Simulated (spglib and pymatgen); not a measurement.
Space group C2/m (No. 12); a = 15.411 Å, b = 4.010 Å, c = 9.423 Å, α = 90.00°, β = 125.76°, γ = 90.00°

```tsv
atom	site	symmetry	x	y	z
Gd	4i	m	0.3196	0.0000	0.3231
Gd	2a	2/m	0.0000	0.0000	0.0000
P	4i	m	0.1592	0.5000	0.2543
P	4i	m	0.1056	0.0000	0.8191
Pd	4i	m	0.1952	0.5000	0.0297
Pd	4i	m	0.0097	0.5000	0.2833
Pd	4i	m	0.1670	0.0000	0.4199
Pd	2c	2/m	0.5000	0.5000	0.5000
```

Problem. List the spots of the zero-order Laue zone for the beam along [112].

Solution. one of each Friedel pair, out to 0.72 1/Å (kinematic intensities, thin crystal, no double diffraction; above 0.5 % of the strongest):

```csv
hkl,g (1/Å),d (Å),I (%)
1 1 -1,0.271,3.690,4.0
3 -1 -1,0.316,3.160,1.5
3 1 -2,0.339,2.951,12
6 0 -3,0.405,2.468,52
5 -1 -2,0.410,2.438,100
5 1 -3,0.439,2.278,42
0 2 -1,0.516,1.940,0.5
7 -1 -3,0.522,1.915,4.3
7 1 -4,0.554,1.805,0.8
4 -2 -1,0.565,1.770,1.7
4 2 -3,0.599,1.671,0.6
6 -2 -2,0.633,1.580,5.0
10 0 -5,0.675,1.481,8.2
9 1 -5,0.677,1.478,0.7
6 2 -4,0.678,1.476,8.4
8 -2 -3,0.720,1.389,6.2
```

Coordinates from mp-647029 of the Materials Project (computed, not measured). (spglib and pymatgen; tolerance 0.01 Å.)
